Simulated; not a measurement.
# Direct or indirect: KScS2 (R-3m)

```xyz
4
Lattice="1.9053 1.1000 7.2397 -1.9053 1.1000 7.2397 0.0000 -2.2001 7.2397" Properties=species:S:1:pos:R:3 pbc="T T T"
Sc    0.0000    0.0000   10.8595
K     0.0000    0.0000    0.0000
S     0.0000    0.0000   16.6991
S     0.0000    0.0000    5.0199
```

Method: PBE, independent particles, without spin-orbit coupling, line width 0.15 eV (Gaussian). The band structure gives a fundamental gap of 1.74 eV. The spectrum of vertical transitions near the edge:

| E (eV) | Im ε, E ∥ xy | Im ε, E ∥ z |
| --- | --- | --- |
| 1.26 | 0.00 | 0.00 |
| 1.38 | 0.00 | 0.00 |
| 1.50 | 0.00 | 0.00 |
| 1.62 | 0.00 | 0.00 |
| 1.74 | 0.00 | 0.00 |
| 1.86 | 0.00 | 0.00 |
| 1.98 | 0.00 | 0.00 |
| 2.10 | 0.00 | 0.00 |
| 2.22 | 0.02 | 0.00 |
| 2.34 | 0.21 | 0.01 |
| 2.46 | 1.24 | 0.07 |
| 2.58 | 3.60 | 0.48 |
| 2.70 | 6.90 | 1.60 |
| 2.82 | 10.46 | 2.98 |
| 2.94 | 12.21 | 3.74 |
| 3.06 | 11.66 | 3.96 |
| 3.18 | 9.68 | 4.17 |
| 3.30 | 7.03 | 4.16 |
| 3.42 | 5.07 | 3.88 |
| 3.54 | 3.98 | 3.62 |
| 3.66 | 3.41 | 3.52 |

(1) Is the gap direct or indirect, and about where do vertical transitions set in?

Answers

(1) Indirect, by the band path, whose least direct gap is 2.47 eV. The curves fit this: they stay near zero above 1.74 eV and rise only from about 2.5 eV, though a forbidden direct transition would look alike. Lines are broadened by 0.15 eV, which spreads the edge, and phonons, which would give weak absorption from the fundamental gap up, are left out.

Run times and hardware (PBE, KScS2, 4 atoms, k-mesh 7×7×7, cutoff 420 eV), all on 4 threads of Intel Xeon Platinum 8375C at 2.90GHz (Ice Lake), shared host:

| run | dense mesh | wall time |
| --- | --- | --- |
| SCF and bands | – | 3.2 s |
| SCF and optical response | 10×10×10 | 37 s |

[Logs are printed without paths, hosts, clocks, repeated set-up lines and the standing remarks that a program may print on its own settings, such as how far it seeks lower states.]
